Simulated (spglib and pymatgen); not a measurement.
```yaml
crystal:
  lattice:
    - [0.00000, 5.09341, 5.09341]
    - [5.09341, 0.00000, 5.09341]
    - [5.09341, 5.09341, 0.00000]
  atoms:
    - { symbol: Gd, position: [0.62500, 0.62500, 0.12500] }
    - { symbol: Gd, position: [0.62500, 0.12500, 0.62500] }
    - { symbol: Gd, position: [0.62500, 0.62500, 0.62500] }
    - { symbol: Gd, position: [0.12500, 0.62500, 0.62500] }
    - { symbol: Ti, position: [0.12500, 0.12500, 0.62500] }
    - { symbol: Ti, position: [0.12500, 0.62500, 0.12500] }
    - { symbol: Ti, position: [0.12500, 0.12500, 0.12500] }
    - { symbol: Ti, position: [0.62500, 0.12500, 0.12500] }
    - { symbol: O, position: [0.75000, 0.75000, 0.75000] }
    - { symbol: O, position: [0.50000, 0.50000, 0.50000] }
    - { symbol: O, position: [0.04713, 0.45287, 0.04713] }
    - { symbol: O, position: [0.79713, 0.20287, 0.20287] }
    - { symbol: O, position: [0.45287, 0.04713, 0.45287] }
    - { symbol: O, position: [0.20287, 0.79713, 0.79713] }
    - { symbol: O, position: [0.04713, 0.04713, 0.45287] }
    - { symbol: O, position: [0.20287, 0.79713, 0.20287] }
    - { symbol: O, position: [0.45287, 0.45287, 0.04713] }
    - { symbol: O, position: [0.79713, 0.20287, 0.79713] }
    - { symbol: O, position: [0.45287, 0.04713, 0.04713] }
    - { symbol: O, position: [0.20287, 0.20287, 0.79713] }
    - { symbol: O, position: [0.04713, 0.45287, 0.45287] }
    - { symbol: O, position: [0.79713, 0.79713, 0.20287] }
```

### Question
Give the reciprocal lattice vectors (with 2π) and the volume of the Brillouin zone.

### Answer
rows in 1/Å:
```
-0.6168   0.6168   0.6168
 0.6168  -0.6168   0.6168
 0.6168   0.6168  -0.6168
```

Zone volume 0.9386 Å⁻³.

### Question
Reduce the Γ-centred 4×4×4 Monkhorst–Pack mesh by symmetry and time reversal: how many points are left?

### Answer
8 of 64.

### Question
Give a standard band path and its points in this reciprocal basis.

### Answer
One answer among several that fit: the path of Hinuma et al. (seekpath, lattice type cF2): Γ–X, X–U, K–Γ, Γ–L, L–W, W–X.

| point | k1 | k2 | k3 |
|---|---|---|---|
| Γ | 0.0000 | 0.0000 | 0.0000 |
| X | 0.5000 | 0.0000 | 0.5000 |
| U | 0.6250 | 0.2500 | 0.6250 |
| K | 0.3750 | 0.3750 | 0.7500 |
| L | 0.5000 | 0.5000 | 0.5000 |
| W | 0.5000 | 0.2500 | 0.7500 |

The structure is the DFT-relaxed one (GGA, GGA+U or r2SCAN) of Materials Project entry mp-5302. By spglib and pymatgen, symprec 0.01 Å.
